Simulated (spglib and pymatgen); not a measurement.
**Li2In: a form to analyse**

The cell below is in an arbitrary setting: basis, origin, orientation and order of atoms are not standard.

```cif
data_In2Li4
_chemical_formula_sum 'In2 Li4'
_space_group_name_H-M_alt 'P 1'
_space_group_IT_number 1
_cell_length_a 7.25974
_cell_length_b 6.62756
_cell_length_c 7.25974
_cell_angle_alpha 46.841
_cell_angle_beta 142.282
_cell_angle_gamma 103.075
loop_
_space_group_symop_operation_xyz
  'x, y, z'
loop_
_atom_site_label
_atom_site_type_symbol
_atom_site_fract_x
_atom_site_fract_y
_atom_site_fract_z
_atom_site_occupancy
In1 In 0.42225 0.00628 0.11894 1
In2 In 0.74763 0.85552 0.09508 1
Li1 Li 0.74549 0.35980 0.08866 1
Li2 Li 0.42439 0.50200 0.12536 1
Li3 Li 0.07759 0.19560 0.08496 1
Li4 Li 0.09229 0.66620 0.12906 1
```

Determine the space group and list the independent atoms.

Orthorhombic, point group mmm, Pearson symbol oS12; the primitive cell holds 6 atoms. Sites, in one of the equivalent choices of origin:

Space group Cmcm (No. 63); a = 4.6933 Å, b = 10.0597 Å, c = 4.6795 Å, α = 90.00°, β = 90.00°, γ = 90.00°

| atom | site | symmetry | x | y | z |
|---|---|---|---|---|---|
| Li | 4c | m2m | 0.0000 | 0.2427 | 0.2500 |
| Li | 4c | m2m | 0.0000 | 0.5895 | 0.2500 |
| In | 4c | m2m | 0.0000 | 0.0873 | 0.7500 |

Coordinates from mp-31324 of the Materials Project (computed, not measured). Worked out with spglib and pymatgen to 0.01 Å.
